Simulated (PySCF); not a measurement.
Donors bound to B(F)3. Isolated molecules, 0 K electronic values unless said otherwise. One relaxed conformer stands for each flexible species; it need not be the lowest. Strings in code marks are SMILES.

All values below come from PBE-D3(BJ)/def2-TZVP // PBE-D3(BJ)/def2-SVP run with PySCF. Delta-SCF ions had no search for a lower state. Excitations are Tamm–Dancoff values on a coarser integration grid. The basis has no diffuse functions, so Rydberg states are missing or too high.

| species | S1 oscillator strength | vertical ionisation energy (Delta-SCF) (eV) | S1–T1 gap (TDA) (eV) | S1 excitation (TDA) (eV) |
|---|---|---|---|---|
| adduct with NH3 ([B(F)3(NH3)]) | 0.000 | 12.06 | (withheld) | 7.04 |
| free base H2O (`O`) | – | 12.65 | – | – |
| adduct with N(CH3)3 | 0.022 | (withheld) | 0.17 | 7.67 |
| free base N(CH3)3 (`CN(C)C`) | 0.043 | 8.16 | (withheld) | 5.19 |

Problem. Fill in the missing entries.

Solution. 
- adduct with NH3 ([B(F)3(NH3)]), S1–T1 gap (TDA) (eV): 0.02
- adduct with N(CH3)3, vertical ionisation energy (Delta-SCF) (eV): 10.78
- free base N(CH3)3 (`CN(C)C`), S1–T1 gap (TDA) (eV): 0.18
